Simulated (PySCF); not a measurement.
Bonds broken one at a time in the series CF3-X. Isolated molecules, 0 K electronic values unless said otherwise. One relaxed conformer stands for each flexible species; it need not be the lowest. Strings in code marks are SMILES.

Method: B3LYP-D3(BJ)/def2-TZVP (PySCF 2.14.0). B3LYP has the VWN-RPA correlation part, as in Gaussian. 

```csv
species,highest occupied spin orbital (eV),dipole moment (D)
whole molecule (`CC(F)(F)F`),–,(withheld)
whole molecule (`FC(F)(F)Cl`),–,0.41
radical fragment (`[Br]`),-8.51,0.00
radical fragment (`[I]`),(withheld),0.00
radical fragment (`[SiH3]`),-6.11,0.08
whole molecule (`FC(F)(B)F`),–,1.92
radical fragment (`[GeH3]`),-6.05,0.11
radical fragment (`[AlH2]`),(withheld),0.50
```

### Question
What belongs in the gaps?

### Answer

- whole molecule (`CC(F)(F)F`), dipole moment (D): 2.34
- radical fragment (`[I]`), highest occupied spin orbital (eV): -7.63
- radical fragment (`[AlH2]`), highest occupied spin orbital (eV): -5.38
